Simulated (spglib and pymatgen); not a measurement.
Simulated powder pattern, Co Kα, λ = 1.79026 Å (kinematic, ideal powder, no thermal factors, no anomalous dispersion; the 14 strongest lines at most, above 1 %, up to 2θ = 90°):

| 2θ (°) | I/Imax (%) |
|---|---|
| 11.34 | 30 |
| 19.68 | 47 |
| 28.66 | 40 |
| 30.12 | 54 |
| 30.23 | 47 |
| 31.39 | 64 |
| 33.48 | 100 |
| 34.49 | 49 |
| 35.03 | 65 |
| 35.93 | 27 |
| 35.93 | 73 |
| 48.65 | 34 |
| 49.77 | 44 |
| 52.98 | 27 |

Problem. To which candidate does the pattern belong?
A) KGaSb4, Pnma (No. 62), a = 10.5025 Å, b = 4.2428 Å, c = 17.9941 Å, α = β = γ = 90.00°
B) K8SnSb4, Fd-3m, origin choice 1 (No. 227), a = b = c = 16.3617 Å, α = β = γ = 90.00°
C) KSb4F13, I4/m (No. 87), a = b = 10.2377 Å, c = 5.9540 Å, α = β = γ = 90.00°
D) KAlSb4, Pnma (No. 62), a = 10.5286 Å, b = 4.2542 Å, c = 18.1166 Å, α = β = γ = 90.00°

Solution. D, KAlSb4, Pnma (No. 62), a = 10.5286 Å, b = 4.2542 Å, c = 18.1166 Å, α = β = γ = 90.00°

Other candidates: KSb4F13, DFT-relaxed, Materials Project mp-560043; K8SnSb4, DFT-relaxed, Materials Project mp-18633; KGaSb4, DFT-relaxed, Materials Project mp-29374.

Coordinates from mp-29373 of the Materials Project (computed, not measured). (spglib and pymatgen; tolerance 0.01 Å.)
